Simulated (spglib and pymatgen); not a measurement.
KLaF4 structure problem

```yaml
crystal:
  lattice:
    - [4.07346, 0.00000, 0.00000]
    - [0.00000, 4.07346, 0.00000]
    - [0.00000, 0.00000, 6.15355]
  atoms:
    - { symbol: K, position: [0.00000, 0.00000, 0.00000] }
    - { symbol: La, position: [0.50000, 0.50000, 0.50000] }
    - { symbol: F, position: [0.50000, 0.00000, 0.71639] }
    - { symbol: F, position: [0.50000, 0.00000, 0.28361] }
    - { symbol: F, position: [0.00000, 0.50000, 0.71639] }
    - { symbol: F, position: [0.00000, 0.50000, 0.28361] }
```

Convert this structure to an XYZ file.


```xyz
6
Lattice="4.0735 0.0000 0.0000 0.0000 4.0735 0.0000 0.0000 0.0000 6.1536" Properties=species:S:1:pos:R:3 pbc="T T T"
K      0.0000     0.0000     0.0000
La     2.0367     2.0367     3.0768
F      2.0367     0.0000     4.4083
F      2.0367     0.0000     1.7452
F      0.0000     2.0367     4.4083
F      0.0000     2.0367     1.7452
```

Structure: Materials Project mp-1223447, relaxed with DFT. (spglib and pymatgen; tolerance 0.01 Å.)
